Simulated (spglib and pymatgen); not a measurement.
Space group I-43d (No. 220); a = b = c = 9.0801 Å, α = β = γ = 90.00°

```tsv
atom	site	symmetry	x	y	z
Er	16c	.3.	0.0723	0.0723	0.0723
Sb	12a	-4..	0.0000	0.2500	0.3750
```

The cell is strained by +3 % along [111]; perpendicular directions and fractional coordinates are kept.

Q: Which space group has the crystal after this change?

A: Trigonal, point group 3m (order 6, from 24), Pearson symbol hR14. (No energy is implied.) Sites in one of the equivalent settings:

Space group R3c, hexagonal axes (No. 161); a = b = 12.841 Å, c = 8.100 Å, α = β = 90.00°, γ = 120.00°

| atom | site | symmetry | x | y | z |
|---|---|---|---|---|---|
| Er | 6a | 3. | 0.0000 | 0.0000 | 0.1447 |
| Er | 18b | 1 | 0.0702 | 0.2851 | 0.2851 |
| Sb | 18b | 1 | 0.2083 | 0.1667 | 0.4167 |

The structure is the DFT-relaxed one (GGA, GGA+U or r2SCAN) of Materials Project entry mp-12052. Worked out with spglib and pymatgen to 0.01 Å.
